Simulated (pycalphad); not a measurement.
All values are pycalphad results on the COST 507 light-alloy database (1999) (1 atm), not direct measurements. These are 1990s assessments: newer ones move some temperatures and phases. Diffusion is slow at the low end, where real alloys seldom reach equilibrium.

Q: How does the equilibrium phase assembly of Mg-9.083Al-1.412Cu (wt.%) change on cooling from 777 °C to 77 °C?

A: 
| T (°C) | phases above | phases below |
|---|---|---|
| 599.1 | LIQUID | HCP_A3 + LIQUID |
| 468.3 | HCP_A3 + LIQUID | HCP_A3 + LAVES_C36 + LIQUID |
| 456.6 | HCP_A3 + LAVES_C36 + LIQUID | HCP_A3 + LAVES_C36 + QPHASE |
| 455.8 | HCP_A3 + LAVES_C36 + QPHASE | HCP_A3 + QPHASE |
| 349.5 | HCP_A3 + QPHASE | HCP_A3 + QPHASE + TAU |
| 323.2 | HCP_A3 + QPHASE + TAU | HCP_A3 + TAU |
| 300.8 | HCP_A3 + TAU | ALMG_GAMMA + HCP_A3 + TAU |
Changes were sought between steps of 20 K, so a narrower field can be missed.

Database names, with the compositions (at.%) that they take in these runs: LAVES_C36: Al 37 Mg 33 Cu 30; QPHASE: Al 44 Mg 37 Cu 19; TAU: Al 48-50 Mg 40-42 Cu 10; ALMG_GAMMA: Mg 59 Al 41. HCP_A3 is hcp.
